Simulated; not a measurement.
Breaking a bond: AsH, triplet.

- CASSCF(6,5)/cc-pVTZ

The active space was taken from AVAS on the full valence shells. The lowest solution found at each distance is kept, so the active orbitals can change their character along the curve. Natural occupation numbers of the active orbitals:

```json
[
 {"R / Å": "1.08", "occupations": "1.99 1.99 1.00 1.00 0.02"},
 {"R / Å": "1.16", "occupations": "1.99 1.99 1.00 1.00 0.02"},
 {"R / Å": "1.25", "occupations": "1.99 1.99 1.00 1.00 0.02"},
 {"R / Å": "1.30", "occupations": "1.99 1.98 1.00 1.00 0.02"},
 {"R / Å": "1.36", "occupations": "1.99 1.98 1.00 1.00 0.03"},
 {"R / Å": "1.41", "occupations": "1.99 1.98 1.00 1.00 0.03"},
 {"R / Å": "1.46", "occupations": "1.99 1.97 1.00 1.00 0.03"},
 {"R / Å": "1.52", "occupations": "1.99 1.97 1.00 1.00 0.04"},
 {"R / Å": "1.56", "occupations": "2.00 1.97 1.00 1.00 0.04"},
 {"R / Å": "1.62", "occupations": "2.00 1.96 1.00 1.00 0.04"},
 {"R / Å": "1.69", "occupations": "2.00 1.95 1.00 1.00 0.05"},
 {"R / Å": "1.79", "occupations": "2.00 1.94 1.00 1.00 0.07"},
 {"R / Å": "1.89", "occupations": "2.00 1.92 1.00 1.00 0.09"},
 {"R / Å": "2.02", "occupations": "2.00 1.88 1.00 1.00 0.12"},
 {"R / Å": "2.18", "occupations": "2.00 1.83 1.00 1.00 0.17"},
 {"R / Å": "2.42", "occupations": "2.00 1.71 1.00 1.00 0.29"},
 {"R / Å": "2.65", "occupations": "2.00 1.57 1.00 1.00 0.43"},
 {"R / Å": "2.93", "occupations": "2.00 1.39 1.00 1.00 0.61"},
 {"R / Å": "3.27", "occupations": "2.00 1.24 1.00 1.00 0.76"},
 {"R / Å": "3.72", "occupations": "2.00 1.13 1.00 1.00 0.87"},
 {"R / Å": "4.33", "occupations": "2.00 1.06 1.00 1.00 0.94"},
 {"R / Å": "5.08", "occupations": "2.00 1.02 1.00 1.00 0.98"}
]
```
